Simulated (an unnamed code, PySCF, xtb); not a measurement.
Complex: AsH3 (SMILES [AsH3]) (first 4 atoms) with CH3NO (SMILES NC=O); geometry from B3LYP-D3(BJ)/def2-TZVP, rigid monomers moved along the line of their centres of mass till As1···H8 is 3.87 Å.
(charge 0, multiplicity 1):
```xyz
10

As    -0.024    -0.117     0.025
H     -0.032     1.401     0.024
H     -0.137    -0.207    -1.496
H      1.491    -0.201     0.006
N     -0.554    -0.684     4.689
C      0.410     0.231     4.936
O      1.031     0.833     4.085
H     -0.796    -0.899     3.732
H     -1.033    -1.148     5.440
H      0.587     0.384     6.015
```

Monomers are frozen at their geometry in the pair; levels with a basis set take the counterpoise correction. Rows marked so take none.

Rows in 6-31G* carry no dispersion term and start afresh at each structure (6-31G* with six Cartesian d functions); the Pople sets are all-electron and without relativity.

Programs: the unnamed code with Gaussian orbitals; PySCF for 6-31G* rows, the dispersion terms; xtb for the GFN methods. Each number belongs to the level named beside it.

Task: One of these levels gives -1.27 kcal/mol for the interaction energy. Which?
(A) PBE-D4/def2-TZVPPD
(B) GFN1-xTB
(C) B3LYP/def2-TZVPPD
(D) M06-2X/6-31G* (no counterpoise)

Result: B, GFN1-xTB. The others give -1.69 (PBE-D4/def2-TZVPPD), -0.78 (B3LYP/def2-TZVPPD), -2.04 (M06-2X/6-31G* (no counterpoise))
